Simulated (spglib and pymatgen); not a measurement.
Space group I4/mmm (No. 139); a = b = 8.8730 Å, c = 5.0055 Å, α = β = γ = 90.00°

```
atom  site  symmetry       x       y       z
----  ----  --------  ------  ------  ------
La      2a     4/mmm  0.0000  0.0000  0.0000
Al      8j      m2m.  0.0000  0.2287  0.5000
Al      8i      m2m.  0.0000  0.3458  0.0000
Fe      8f     ..2/m  0.2500  0.2500  0.2500
```

Q: Which lines does a powder of this crystal give with Cu Kα radiation (λ = 1.54184 Å)?

A: Simulated powder pattern, Cu Kα, λ = 1.54184 Å (kinematic, ideal powder, no thermal factors, no anomalous dispersion; the 30 strongest lines at most, above 1 %, up to 2θ = 90°):

```tsv
2θ (°)	d (Å)	I/Imax (%)	hkl
14.12	6.274	31	(110)
20.01	4.436	10	(200)
20.37	4.360	34	(101)
28.45	3.137	44	(220)
28.71	3.110	54	(211)
31.89	2.806	25	(310)
35.25	2.546	41	(301)
40.67	2.218	75	(400)
40.86	2.208	73	(321)
41.42	2.180	100	(202)
43.26	2.091	10	(330)
45.73	1.984	12	(420)
46.41	1.956	26	(222)
48.76	1.868	15	(312)
54.89	1.673	10	(431)+(501)
57.42	1.605	8.9	(332)
58.88	1.569	15	(440)
59.02	1.565	6.7	(521)
59.45	1.555	36	(422)
60.88	1.522	7.0	(530)
64.08	1.453	7.0	(303)
66.67	1.403	13	(620)
66.80	1.400	9.6	(611)
67.87	1.381	16	(323)
72.73	1.300	8.3	(532)
74.15	1.279	18	(631)
74.53	1.273	23	(602)
76.06	1.251	8.0	(004)
88.07	1.109	8.2	(800)
88.56	1.104	19	(642)
```

Coordinates from mp-977054 of the Materials Project (computed, not measured). By spglib and pymatgen, symprec 0.01 Å.
